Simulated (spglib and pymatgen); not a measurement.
Total pair distribution g(r) of the ideal crystal, all pairs weighted alike, broadened by a Gaussian of σ = 0.08 Å:

```json
[
 {"r (Å)": "2.1", "g(r)": "0.00"},
 {"r (Å)": "2.2", "g(r)": "0.15"},
 {"r (Å)": "2.3", "g(r)": "1.26"},
 {"r (Å)": "2.4", "g(r)": "2.77"},
 {"r (Å)": "2.5", "g(r)": "1.72"},
 {"r (Å)": "2.6", "g(r)": "0.28"},
 {"r (Å)": "2.7", "g(r)": "0.09"},
 {"r (Å)": "2.8", "g(r)": "0.91"},
 {"r (Å)": "2.9", "g(r)": "2.49"},
 {"r (Å)": "3.0", "g(r)": "1.97"},
 {"r (Å)": "3.1", "g(r)": "1.05"},
 {"r (Å)": "3.2", "g(r)": "0.93"},
 {"r (Å)": "3.3", "g(r)": "1.74"},
 {"r (Å)": "3.4", "g(r)": "2.38"},
 {"r (Å)": "3.5", "g(r)": "1.37"},
 {"r (Å)": "3.6", "g(r)": "0.47"},
 {"r (Å)": "3.7", "g(r)": "1.13"},
 {"r (Å)": "3.8", "g(r)": "1.38"},
 {"r (Å)": "3.9", "g(r)": "0.80"},
 {"r (Å)": "4.0", "g(r)": "0.91"},
 {"r (Å)": "4.1", "g(r)": "1.02"},
 {"r (Å)": "4.2", "g(r)": "0.44"},
 {"r (Å)": "4.3", "g(r)": "0.29"},
 {"r (Å)": "4.4", "g(r)": "0.70"},
 {"r (Å)": "4.5", "g(r)": "0.50"},
 {"r (Å)": "4.6", "g(r)": "0.25"},
 {"r (Å)": "4.7", "g(r)": "0.88"},
 {"r (Å)": "4.8", "g(r)": "1.20"},
 {"r (Å)": "4.9", "g(r)": "0.78"},
 {"r (Å)": "5.0", "g(r)": "0.68"},
 {"r (Å)": "5.1", "g(r)": "0.77"},
 {"r (Å)": "5.2", "g(r)": "0.91"},
 {"r (Å)": "5.3", "g(r)": "1.46"},
 {"r (Å)": "5.4", "g(r)": "1.60"},
 {"r (Å)": "5.5", "g(r)": "1.28"},
 {"r (Å)": "5.6", "g(r)": "1.20"},
 {"r (Å)": "5.7", "g(r)": "1.25"},
 {"r (Å)": "5.8", "g(r)": "1.12"},
 {"r (Å)": "5.9", "g(r)": "1.12"},
 {"r (Å)": "6.0", "g(r)": "1.44"}
]
```

**Question.** Which structure gives this pair distribution?
(A) RbCr3S5, C2/m (No. 12), a = 19.5776 Å, b = 3.5330 Å, c = 12.2193 Å, α = γ = 90.00°, β = 122.87°
(B) SmCrS3, Pnma (No. 62), a = 7.8013 Å, b = 3.7509 Å, c = 12.9193 Å, α = β = γ = 90.00°
(C) Sm6Ge3S14, P3 (No. 143), a = b = 10.1239 Å, c = 5.7705 Å, α = β = 90.00°, γ = 120.00°
(D) SmPS, Pnma (No. 62), a = 5.5000 Å, b = 5.4459 Å, c = 17.0049 Å, α = β = γ = 90.00°

**Answer.** B, SmCrS3, Pnma (No. 62), a = 7.8013 Å, b = 3.7509 Å, c = 12.9193 Å, α = β = γ = 90.00°

Other candidates: RbCr3S5, DFT-relaxed, Materials Project mp-616544; SmPS, DFT-relaxed, Materials Project mp-1191565; Sm6Ge3S14, DFT-relaxed, Materials Project mp-1219159.

Structure: Materials Project mp-15932, relaxed with DFT. By spglib and pymatgen, symprec 0.01 Å.
